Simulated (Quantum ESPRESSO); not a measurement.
## Relaxation of the atoms of Sb2O3 (P1, 10 atoms in the cell) at several settings

```yaml
crystal:
  lattice:
    - [3.35432, 0.00000, 0.00000]
    - [0.00000, 13.27296, 0.00000]
    - [0.00000, 0.00000, 4.02919]
  atoms:
    - { symbol: Sb, position: [0.52237, 0.36723, 0.65109] }
    - { symbol: Sb, position: [0.49192, 0.63907, 0.66178] }
    - { symbol: Sb, position: [0.00926, 0.13728, 0.32821] }
    - { symbol: Sb, position: [0.00806, 0.85736, 0.34680] }
    - { symbol: O, position: [0.95856, 0.67095, 0.38181] }
    - { symbol: O, position: [0.02440, 0.32587, 0.40518] }
    - { symbol: O, position: [0.52713, 0.81937, 0.61858] }
    - { symbol: O, position: [0.49923, 0.17917, 0.61149] }
    - { symbol: O, position: [0.99339, 0.00654, 0.56327] }
    - { symbol: O, position: [0.46568, 0.49717, 0.43180] }
```

Base: Quantum ESPRESSO with PBEsol, GBRV 1.5 ultrasoft (PBESOL) pseudopotentials. Its settings: ecutwfc = 40 Ry; ecutrho = 200 Ry; occupations = smearing; smearing = gauss; degauss = 0.0036749 Ry; potentials = {Sb: sb_pbesol_v1.4.uspp.F.UPF, O: o_pbesol_v1.2.uspp.F.UPF}; K_POINTS = automatic 4 1 4 0 0 0; conv_thr = 1e-10 Ry; mixing_beta = 0.7. Starting volume 17.94 Å³ per atom.

Each line gives the change from the base single point and the result:

- atoms moved at random; calculation: scf → relax; tprnfor: true → default; tstress: true → default; forc_conv_thr: default → 0.0039 Ry/bohr: largest force (vector length) 0.097 eV/Å; relaxation steps 10; free energy against the base single point -56.4 meV/atom.
- atoms moved at random; calculation: scf → relax; tprnfor: true → default; tstress: true → default; conv_thr: 1e-10 Ry → 7.3e-05 Ry; forc_conv_thr: default → 0.0012 Ry/bohr: largest force (vector length) 0.026 eV/Å; relaxation steps 20; free energy against the base single point -56.9 meV/atom.

The starting cell comes from a database of computed structures (which also holds hypothetical and non-ambient phases and stackings), without a prior relaxation at this level. Its atoms were displaced at random from the sites of space group no. 59. In the base run, forces exceed 1 eV/Å.

Left out of this page: 1 run of the series stopped by limits of time or memory.
